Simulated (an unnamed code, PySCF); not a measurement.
Gas-phase reaction in SMILES: [F][Al][F] → [F][Al] + F atom (the Al-F bond at the site shown breaks; other sites are not compared here)
Geometries: B3LYP-D3(BJ)/def2-TZVP minima from the unnamed code.

Quantity: bond dissociation energy (enthalpy at 298 K, with B3LYP-D3(BJ) rigid-rotor harmonic-oscillator terms from PySCF), in kJ/mol. Cores are frozen in the correlated levels unless marked. UHF or UKS for open shells. No spin-orbit coupling. Non-relativistic. Basis-set limits of correlation are two-point, X^-3; Hartree-Fock from the larger set.

```
level                                        program  bond dissociation energy (kJ/mol)  minus last row
------------------------------------  --------------  ---------------------------------  --------------
HF/6-31G*                                    unnamed                              332.2          -121.2
HF/def2-TZVPD                                  PySCF                              348.6          -104.8
PBE0/def2-TZVPD                              unnamed                              439.7           -13.7
LC-wPBE-D3(BJ)/def2-TZVPD            unnamed + dftd3                              466.5            13.1
LC-wPBE-D4/def2-TZVPD                unnamed + dftd4                              467.2            13.8
wB97M-V/def2-TZVPD                           unnamed                              422.0           -31.4
B2PLYP-D3(BJ)/def2-TZVPD             unnamed + dftd3                              443.3           -10.1
CCSD/cc-pV(D+d)Z                             unnamed                              375.5           -77.9
CCSD/CBS(cc-pV(T+d)Z,cc-pV(Q+d)Z)            unnamed                              442.9           -10.5
CCSD(T)/CBS(cc-pV(T+d)Z,cc-pV(Q+d)Z)         unnamed                              453.4             0.0
```
